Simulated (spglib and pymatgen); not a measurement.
```
Eu5Bi3
1.0
    9.57829     0.00000     0.00000
   -4.78914     8.29504     0.00000
    0.00000     0.00000     7.19585
Eu Bi
10 6
Direct
  0.33333   0.66667   0.00000
  0.66667   0.33333   0.00000
  0.66667   0.33333   0.50000
  0.33333   0.66667   0.50000
  0.74793   0.00000   0.75000
  0.25207   0.00000   0.25000
  0.74793   0.74793   0.25000
  0.25207   0.25207   0.75000
  0.00000   0.74793   0.75000
  0.00000   0.25207   0.25000
  0.38871   0.00000   0.75000
  0.61129   0.00000   0.25000
  0.38871   0.38871   0.25000
  0.61129   0.61129   0.75000
  0.00000   0.38871   0.75000
  0.00000   0.61129   0.25000
```

**Question.** Give the reciprocal lattice vectors (with 2π) and the volume of the Brillouin zone.

**Answer.** rows in 1/Å:
```
0.6560  0.3787  0.0000
0.0000  0.7575  0.0000
0.0000  0.0000  0.8732
```

Zone volume 0.4339 Å⁻³.

**Question.** How many irreducible k-points remain of a Γ-centred 4×4×4 mesh, with time reversal?

**Answer.** 12 of 64.

**Question.** Give a standard band path and its points in this reciprocal basis.

**Answer.** This is not unique; one that fits is the path of Hinuma et al. (seekpath, lattice type hP2): Γ–M, M–K, K–Γ, Γ–A, A–L, L–H, H–A, L–M, H–K.

```
point      k1      k2      k3
-----  ------  ------  ------
Γ      0.0000  0.0000  0.0000
M      0.5000  0.0000  0.0000
K      0.3333  0.3333  0.0000
A      0.0000  0.0000  0.5000
L      0.5000  0.0000  0.5000
H      0.3333  0.3333  0.5000
```

Coordinates from mp-1188517 of the Materials Project (computed, not measured). Analysis: spglib and pymatgen, 0.01 Å.
